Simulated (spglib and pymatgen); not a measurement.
**ZnFeH$_{4}$O$_{2}$F$_{5}$ in Imm2**

Space group Imm2 (No. 44); a = 7.6113 Å, b = 11.0125 Å, c = 6.5150 Å, α = 90.00°, β = 90.00°, γ = 90.00°

```csv
atom,site,symmetry,x,y,z
Zn,4d,m..,0.0000,0.2522,0.2402
Fe,4c,.m.,0.2495,0.0000,0.9918
H,8e,1,0.3957,0.3396,0.1104
H,8e,1,0.3956,0.1666,0.3625
O,4d,m..,0.0000,0.1917,0.5381
O,4d,m..,0.5000,0.1853,0.4458
F,2a,mm2,0.0000,0.0000,0.9063
F,8e,1,0.2076,0.1270,0.1958
F,8e,1,0.2095,0.3744,0.2848
F,2b,mm2,0.5000,0.0000,0.0712
```

**Question.** What layers does a cut along (100) meet, and what is the surface unit cell?

**Answer.** Surface mesh 6.515 Å × 11.012 Å, angle 90.0°, area 71.75 Å². The stacking repeats (up to a lateral shift) every 3.806 Å. Layers (atoms within 0.1 Å grouped), per mesh:

```tsv
layer	height (Å)	atoms	gap to next (Å)
1	0.00	H4	0.79
2	0.79	F4	0.32
3	1.11	Fe2	0.32
4	1.42	F4	0.79
5	2.22	H4	0.79
6	3.01	F2 O4 Zn2	0.79
```

The structure is the DFT-relaxed one (GGA, GGA+U or r2SCAN) of Materials Project entry mp-763244. Analysis: spglib and pymatgen, 0.01 Å.
